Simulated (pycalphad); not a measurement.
## Phase fractions of Mg-3.37Zn-0.23Cu (at.%)

Source of the numbers: pycalphad with the COST 507 light-alloy database (1999); pressure 1 atm. The data set is of 1999 and partly superseded. Phase fractions are per mole of atoms. Kinetics are ignored, which matters at the lower temperatures.

```csv
T (K),LIQUID,HCP_A3,LAVES_C36,MGZN
900,1.000,-,-,-
875,0.580,0.420,-,-
850,0.362,0.638,-,-
825,0.254,0.746,-,-
800,0.190,0.810,-,-
775,0.147,0.853,-,-
750,0.116,0.884,-,-
725,0.094,0.906,-,-
700,0.077,0.923,-,-
675,0.031,0.959,0.010,-
650,-,0.983,0.017,-
625,-,0.982,0.018,-
600,-,0.975,0.013,0.013
575,-,0.967,0.005,0.028
550,-,0.960,-,0.040
525,-,0.957,-,0.043
500,-,0.953,-,0.047
475,-,0.949,-,0.051
450,-,0.946,-,0.054
425,-,0.943,-,0.057
400,-,0.940,-,0.060
375,-,0.938,-,0.062
350,-,0.936,-,0.064
```

Database names, with the compositions (at.%) that they take in these runs: LAVES_C36: Zn 50-54 Mg 33 Cu 12-17; MGZN: Mg 48 Zn 46-48 Cu 4-6. HCP_A3 is hcp.
